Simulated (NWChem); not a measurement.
A series in which one site is exchanged, each optimised at B3LYP/6-31G* with NWChem, gas phase unless a solvent is named. Pople sets run with spherical d functions. This build's default masses of Se (78.918 u) and Br (79.917 u) are each other's, which moves their modes by up to 0.6 %.

A: C1(CC1)F (C₃H₅F; site = H)
B: FC1(Br)CC1 (C3H4BrF; site = Br)
C: FC1(Cl)CC1 (C3H4ClF; site = Cl)
D: FC1(F)CC1 (C₃H₄F₂; site = F)

Task: Rank them by lowest singlet excitation, CAM-B3LYP/def2-SVPD, TDA (eV), lowest first.

Result: B (5.77), C (6.85), A (8.08), D (8.33)
